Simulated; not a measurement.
Run on MgI2 (P-3m1, 3 atoms in the cell): relaxation of cell and atoms.

Method of the run: PBE (plane waves, PAW).

The change in words: atoms on their sites; basis.ecutwfc: 420 eV → 840 eV; relax: default → cell and atoms. Reference geometry:
```xyz
3
Lattice="2.0854 -3.6120 0.0000 2.0854 3.6120 0.0000 0.0000 0.0000 6.8943" Properties=species:S:1:pos:R:3 pbc="T T T"
Mg     0.0000     0.0000     0.0500
I      2.0854     1.2040     1.6684
I      2.0854    -1.2040     5.2259
```

Reference input (self-consistent single point, DFT, PBE, plane waves, default PAW files): basis.ecutwfc = 420 eV; kpoints.mp_grid.grid = 7 7 4; hamiltonian.xc = pbe; hamiltonian.pseudopotentials = {kind: paw} (the program's default PAW files); scf.occupations.method = fermi_dirac; scf.occupations.width = 0.01 eV. This run's input differs from it in these lines:

Input for the program:
```diff
@@ -7,3 +7,3 @@
   atoms:
-    - { symbol: Mg, position: [0.000000, 0.000000, 0.007252] }
+    - { symbol: Mg, position: [0.000000, 0.000000, 0.000000] }
     - { symbol: I, position: [0.333333, 0.666667, 0.242000] }
@@ -11,3 +11,3 @@
 basis:
-  ecutwfc: 420.0 eV
+  ecutwfc: 840.0 eV
 kpoints:
@@ -19,2 +19,4 @@
   occupations: { method: fermi_dirac, width: 0.01 eV }
+relax:
+  cell: {}
 output:
```

The program printed (abridged):

```
   [... SCF lines of the steps left out ...]
relax step   1: F+E_penalty+E_count = -16952.79033692 eV  Δ(F+E_penalty+E_count) = +0.000e0 eV  max|allowed force component| = 1.045e-2 eV/Å  Δτ_max = 0.0000 Å  P = +0.885 GPa  Ω = 103.860 Å³  (7 SCF iters, dr2 threshold 1.00e-7 eV, accepted)
relax step   2: F+E_penalty+E_count = -16952.80750443 eV  Δ(F+E_penalty+E_count) = -1.717e-2 eV  max|allowed force component| = 1.514e-1 eV/Å  Δτ_max = 0.0942 Å  P = +0.445 GPa  Ω = 110.555 Å³  energy of the carried Pulay correction = -1.971e-5 eV  [...]
   [... lines left out ...]
relax step   9: F+E_penalty+E_count = -16952.82534917 eV  Δ(F+E_penalty+E_count) = -1.853e-5 eV  max|allowed force component| = 1.453e-3 eV/Å  Δτ_max = 0.0060 Å  P = -0.002 GPa  Ω = 120.281 Å³  energy of the carried Pulay correction = -4.626e-5 eV  [...]
relax step  10: F+E_penalty+E_count = -16952.82541005 eV  Δ(F+E_penalty+E_count) = -6.088e-5 eV  max|allowed force component| = 1.453e-3 eV/Å  Δτ_max = 0.0000 Å  P = -0.001 GPa  Ω = 120.281 Å³  stress off target by 4.71e-3 GPa  SCF on the basis [...]
basis re-selected at this cell: Δ(F+E_penalty+E_count) = -6.088e-5 eV, ΔP = +0.000 GPa vs the last step
the relaxation is at rest under the 12 symmetry operations that the run kept from its start: a minimum is not shown …
Free energy (F): -16952.825410 eV
Internal energy: -16952.825410 eV  (E = F + TS)
E sigma→0 (E₀):  -16952.825410 eV
Fermi energy:    4.958146 eV
--- Forces (eV/Å), atoms counted from 1 ---
  atom   1  Mg     0.00000000    -0.00000000     0.00000000
  atom   2  I     -0.00000000     0.00000000    -0.00145274
   [... lines left out ...]
  cell:  # Å, volume = 120.2812 Å³
   [... lines left out ...]
    - [2.103244850299986, 3.6429269414771728, 2.2701660564424185e-17]
    - [7.505224155860751e-17, -2.4292903432310328e-32, 7.849237149786354]
  atoms:
    - { symbol: Mg, position: [2.832447190229581e-34, 1.4966529381518106e-34, -1.677447046571619e-19] }
    - { symbol: I, position: [0.33333333333333337, 0.6666666666666666, 0.21320920378979288] }
    - { symbol: I, position: [0.6666666666666666, 0.33333333333333337, 0.7867907962102072] }
```

The run converged. 

Summary of the result:
| Quantity | Value |
|---|---|
| Free energy E − TS (on the zero of these files) | -16952.8254 eV |
| Top of the valence band (on the code's own zero) | 3.11 eV |
| Gap on the k-point mesh | 3.70 eV |
| Pressure | 0.00 GPa |
| Largest force (vector length) | 0.001 eV/Å |
| Final cell | a = b = 4.2065 Å, c = 7.8492 Å, α = β = 90.00°, γ = 120.00° |
| Final volume per atom | 40.09 Å³ |
| Relaxation steps | 10 |

The starting cell has typed, rounded lattice constants, without a prior relaxation at this level. Its lattice was rescaled by up to half a per cent. Spin-orbit coupling is off. The relaxation keeps the symmetry of its start, so its end need not be a minimum. The program's pressure includes its estimate of the finite-basis (Pulay) stress. One axis grew by 14 %: without a dispersion term the functional hardly binds the layers.

Cost on one core of a shared machine: roughly 2 min.
